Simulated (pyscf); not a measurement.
`[SiH3][SH]` + `[OH][SiH3]` -> `[SiH3][O][SiH3]` + `[SH2]` (four-centre exchange; singlet surface; S–Si, H–O broken, O–Si, H–S formed). PySCF, gas phase, ωB97X-D3(BJ)/def2-SVP geometries. Energies in kcal/mol from the separated reactants.

```tsv
level	barrier	reaction energy
ωB97X-D3(BJ)/def2-TZVP	20.7	-10.6
PBE/def2-TZVP	18.8	-8.5
r²SCAN/def2-TZVP	(withheld)	(withheld)
M06-2X/def2-TZVP	(withheld)	-13.1
ωB97M-D3(BJ)/def2-TZVP	21.0	-12.0
HF/def2-TZVP	37.0	-16.1
```

### Question
Some entries are withheld; supply them.

### Answer

- r²SCAN/def2-TZVP, barrier: 19.2
- r²SCAN/def2-TZVP, reaction energy: -11.0
- M06-2X/def2-TZVP, barrier: 19.8

The functionals in the table span 2.2 kcal/mol in this barrier, from PBE to ωB97M-D3(BJ)/def2-TZVP. On the reactant side the descent ends in a complex (not fully relaxed), 5.0 kcal/mol under the separated species and 25.7 kcal/mol under the saddle at ωB97X-D3(BJ)/def2-TZVP. This is the saddle that the search found; another between the same sides may lie lower.
